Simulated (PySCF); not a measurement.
Gas-phase reaction: 3 HBNH + 2 NH3 ⇌ 3 H2BNH2 + 2 N

Computed with PySCF and rigid-rotor harmonic-oscillator thermochemistry at 1 bar. † marks an energy on the PBE0/def2-TZVP geometry and frequencies; other levels use their own. MP2 freezes the core. 6-31G* has spherical d functions here. Open shells (unrestricted): N (multiplicity 4); the rest are closed-shell singlets. B3LYP is the form with VWN-RPA correlation. HBNH, H2BNH2: computed as isolated molecules; such fragments, hydroxides, amides, oligomers or adducts are transient or little studied in the gas. MP2 isn't extrapolated to the basis-set limit; its ΔH°(298 K) is 561.7 kJ in def2-SVP and 637.9 kJ in def2-TZVPP. The harmonic model lacks anharmonicity and excited electronic states, which grow with temperature; levels with a mode under 35 cm⁻¹ are left out.

ΔH° and ΔS° at 298 K: B3LYP/6-31G* 552 kJ, -22 J/K; M06-2X/def2-TZVP† 609 kJ, -23 J/K; MP2/def2-SVP† 562 kJ, -23 J/K.

Question: With the heat capacities included, give log10 K (1 bar) at 500, 1000, 1200, 1600, 2000 K from B3LYP/6-31G*, M06-2X/def2-TZVP†, MP2/def2-SVP†.

Answer: 
```
T (K)  B3LYP/6-31G*  M06-2X/def2-TZVP†  MP2/def2-SVP†
-----  ------------  -----------------  -------------
500           -59.0              -65.0          -60.0
1000          -30.2              -33.3          -30.9
1200          -25.4              -28.0          -26.0
1600          -19.3              -21.3          -19.8
2000          -15.6              -17.3          -16.0
```
